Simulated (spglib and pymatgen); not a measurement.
# CsCoNiF6 in Imma

Space group Imma (No. 74); a = 7.3638 Å, b = 7.4065 Å, c = 10.3833 Å, α = β = γ = 90.00°

```json
[
 {"atom": "Cs", "site": "4e", "symmetry": "mm2", "x": "0.0000", "y": "0.2500", "z": "0.3779"},
 {"atom": "Co", "site": "4a", "symmetry": "2/m..", "x": "0.0000", "y": "0.0000", "z": "0.0000"},
 {"atom": "Ni", "site": "4d", "symmetry": ".2/m.", "x": "0.2500", "y": "0.2500", "z": "0.7500"},
 {"atom": "F", "site": "4e", "symmetry": "mm2", "x": "0.0000", "y": "0.2500", "z": "0.0685"},
 {"atom": "F", "site": "4e", "symmetry": "mm2", "x": "0.0000", "y": "0.2500", "z": "0.6770"},
 {"atom": "F", "site": "16j", "symmetry": "1", "x": "0.1892", "y": "0.5493", "z": "0.1203"}
]
```

Q: Expand the sites to the full conventional cell.

A: 36 atoms, in fractional coordinates:

| atom | x | y | z |
|---|---|---|---|
| Cs | 0.0000 | 0.2500 | 0.3779 |
| Cs | 0.0000 | 0.7500 | 0.6221 |
| Cs | 0.5000 | 0.2500 | 0.1221 |
| Cs | 0.5000 | 0.7500 | 0.8779 |
| Co | 0.0000 | 0.0000 | 0.0000 |
| Co | 0.0000 | 0.5000 | 0.0000 |
| Co | 0.5000 | 0.0000 | 0.5000 |
| Co | 0.5000 | 0.5000 | 0.5000 |
| Ni | 0.2500 | 0.2500 | 0.7500 |
| Ni | 0.2500 | 0.7500 | 0.2500 |
| Ni | 0.7500 | 0.2500 | 0.7500 |
| Ni | 0.7500 | 0.7500 | 0.2500 |
| F | 0.0000 | 0.2500 | 0.0685 |
| F | 0.0000 | 0.7500 | 0.9315 |
| F | 0.5000 | 0.2500 | 0.4315 |
| F | 0.5000 | 0.7500 | 0.5685 |
| F | 0.0000 | 0.2500 | 0.6770 |
| F | 0.0000 | 0.7500 | 0.3230 |
| F | 0.5000 | 0.2500 | 0.8230 |
| F | 0.5000 | 0.7500 | 0.1770 |
| F | 0.1892 | 0.0493 | 0.8797 |
| F | 0.1892 | 0.4507 | 0.8797 |
| F | 0.1892 | 0.5493 | 0.1203 |
| F | 0.1892 | 0.9507 | 0.1203 |
| F | 0.3108 | 0.0493 | 0.6203 |
| F | 0.3108 | 0.4507 | 0.6203 |
| F | 0.3108 | 0.5493 | 0.3797 |
| F | 0.3108 | 0.9507 | 0.3797 |
| F | 0.6892 | 0.0493 | 0.6203 |
| F | 0.6892 | 0.4507 | 0.6203 |
| F | 0.6892 | 0.5493 | 0.3797 |
| F | 0.6892 | 0.9507 | 0.3797 |
| F | 0.8108 | 0.0493 | 0.8797 |
| F | 0.8108 | 0.4507 | 0.8797 |
| F | 0.8108 | 0.5493 | 0.1203 |
| F | 0.8108 | 0.9507 | 0.1203 |

The structure is the DFT-relaxed one (GGA, GGA+U or r2SCAN) of Materials Project entry mp-1228915. (spglib and pymatgen; tolerance 0.01 Å.)
